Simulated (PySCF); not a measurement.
Gas-phase reaction: Al(CH3)3 + C2H4 + F2 = Al(CH3)F2 + C4H10 (n-butane)

Energies from PySCF, thermal terms from the rigid-rotor harmonic-oscillator model, ideal gas at 1 bar. † marks an energy on the PBE0/def2-TZVP geometry and frequencies; other levels use their own. CCSD(T) freezes the core. 6-31G* has spherical d functions here. All species are closed-shell singlets. Al(CH3)F2: computed as isolated molecules; such fragments, hydroxides, amides, oligomers or adducts are transient or little studied in the gas. CCSD(T) isn't extrapolated to the basis-set limit.

HF/def2-TZVP† gives ΔH°(298 K) = -999 kJ.

### Question
What do r2SCAN/def2-TZVP†, CCSD(T)/def2-SVP†, HF/6-31G* give?

### Answer
r2SCAN/def2-TZVP†: -950 kJ; CCSD(T)/def2-SVP†: -960 kJ; HF/6-31G*: -1009 kJ. For scale, ΔH°(298 K) is -999 kJ at this level, -951 kJ at ωB97M-V/def2-TZVP†, and runs from -1009 to -888 kJ over the 17 levels computed.
